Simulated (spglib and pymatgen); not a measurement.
Space group P6/mmm (No. 191); a = b = 5.4719 Å, c = 3.6037 Å, α = β = 90.00°, γ = 120.00°

```json
[
 {"atom": "Y", "site": "1a", "symmetry": "6/mmm", "x": "0.0000", "y": "0.0000", "z": "0.0000"},
 {"atom": "Si", "site": "2c", "symmetry": "-6m2", "x": "0.3333", "y": "0.6667", "z": "0.0000"},
 {"atom": "Rh", "site": "3g", "symmetry": "mmm", "x": "0.5000", "y": "0.5000", "z": "0.5000"}
]
```

In a 2×2×2 supercell of the conventional cell, repeated periodically, the Rh atom at (0.5000, 0.5000, 0.5000) of the first cell is removed; no atom relaxes.

Q: Which space group has the crystal after this change?

A: Orthorhombic, point group mmm (order 8, from 24), Pearson symbol oS94. Geometry alone; nothing is said of energy. Sites in one of the equivalent settings:

Space group Cmmm (No. 65); a = 10.9439 Å, b = 18.9554 Å, c = 7.2075 Å, α = β = γ = 90.00°

```tsv
atom	site	symmetry	x	y	z
Y	8o	.m.	0.2500	0.0000	0.2500
Y	8n	m..	0.0000	0.2500	0.2500
Si	8n	m..	0.0000	0.0833	0.2500
Si	16r	1	0.2500	0.1667	0.2500
Si	8n	m..	0.0000	0.4167	0.2500
Rh	8q	..m	0.1250	0.1250	0.5000
Rh	8p	..m	0.1250	0.1250	0.0000
Rh	8q	..m	0.1250	0.3750	0.5000
Rh	8p	..m	0.1250	0.3750	0.0000
Rh	2a	mmm	0.0000	0.0000	0.0000
Rh	4f	..2/m	0.2500	0.2500	0.5000
Rh	4e	..2/m	0.2500	0.2500	0.0000
Rh	2c	mmm	0.0000	0.5000	0.5000
Rh	2b	mmm	0.0000	0.5000	0.0000
```

Structure: Materials Project mp-30028, relaxed with DFT. By spglib and pymatgen, symprec 0.01 Å.
